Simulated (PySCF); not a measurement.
Gas-phase reaction: 6 SiO2 = 3 Si2O2 + 2 O3

Computed with PySCF and rigid-rotor harmonic-oscillator thermochemistry at 1 bar. † marks an energy on the PBE0/def2-TZVP geometry and frequencies; other levels use their own. 6-31G* has spherical d functions here. All species are closed-shell singlets. B3LYP is the form with VWN-RPA correlation. Si2O2: computed as isolated molecules; such fragments, hydroxides, amides, oligomers or adducts are transient or little studied in the gas. The harmonic model lacks anharmonicity and excited electronic states, which grow with temperature; levels with a mode under 35 cm⁻¹ are left out. Strong static correlation: O3.

ΔH° and ΔS° at 298 K: B3LYP/6-31G* 527 kJ, -104 J/K; PBE0/def2-QZVP† 641 kJ, -101 J/K; r2SCAN/def2-TZVP† 750 kJ, -101 J/K; LDA/def2-TZVP† 539 kJ, -101 J/K; ωB97M-V/def2-TZVP† 638 kJ, -101 J/K.

Problem. With the heat capacities included, give log10 K (1 bar) at 500, 600, 800, 1000, 1800 K from B3LYP/6-31G*, PBE0/def2-QZVP†, r2SCAN/def2-TZVP†, LDA/def2-TZVP†, ωB97M-V/def2-TZVP†.

Solution. 
```json
[
 {"T (K)": "500", "B3LYP/6-31G*": "-60.6", "PBE0/def2-QZVP†": "-72.3", "r2SCAN/def2-TZVP†": "-83.7", "LDA/def2-TZVP†": "-61.7", "ωB97M-V/def2-TZVP†": "-72.0"},
 {"T (K)": "600", "B3LYP/6-31G*": "-51.4", "PBE0/def2-QZVP†": "-61.2", "r2SCAN/def2-TZVP†": "-70.7", "LDA/def2-TZVP†": "-52.3", "ωB97M-V/def2-TZVP†": "-60.9"},
 {"T (K)": "800", "B3LYP/6-31G*": "-40.0", "PBE0/def2-QZVP†": "-47.3", "r2SCAN/def2-TZVP†": "-54.5", "LDA/def2-TZVP†": "-40.7", "ωB97M-V/def2-TZVP†": "-47.1"},
 {"T (K)": "1000", "B3LYP/6-31G*": "-33.2", "PBE0/def2-QZVP†": "-39.0", "r2SCAN/def2-TZVP†": "-44.7", "LDA/def2-TZVP†": "-33.7", "ωB97M-V/def2-TZVP†": "-38.9"},
 {"T (K)": "1800", "B3LYP/6-31G*": "-21.1", "PBE0/def2-QZVP†": "-24.3", "r2SCAN/def2-TZVP†": "-27.5", "LDA/def2-TZVP†": "-21.3", "ωB97M-V/def2-TZVP†": "-24.2"}
]
```
